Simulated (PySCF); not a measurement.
Gas-phase reaction: I₂ + H₂O = HOI + HI

Method: PySCF energies plus ideal-gas RRHO corrections (1 bar). † marks an energy on the PBE0/def2-TZVP geometry and frequencies. MP2 and CCSD(T) freeze the core. All species are closed-shell singlets. I: scalar-relativistic def2 core potential, no spin-orbit coupling. MP2 isn't extrapolated to the basis-set limit. CCSD(T) isn't extrapolated to the basis-set limit.

```tsv
level	ΔH°(298 K), kJ
BLYP/def2-TZVP†	121
CCSD(T)/def2-TZVPP†	130
MP2/def2-TZVPP†	140
PBE/def2-TZVP†	___
LDA/def2-TZVP†	___
```

Problem. Fill in the missing entries.

Solution. 
- PBE/def2-TZVP†, ΔH°(298 K), kJ: 128
- LDA/def2-TZVP†, ΔH°(298 K), kJ: 128
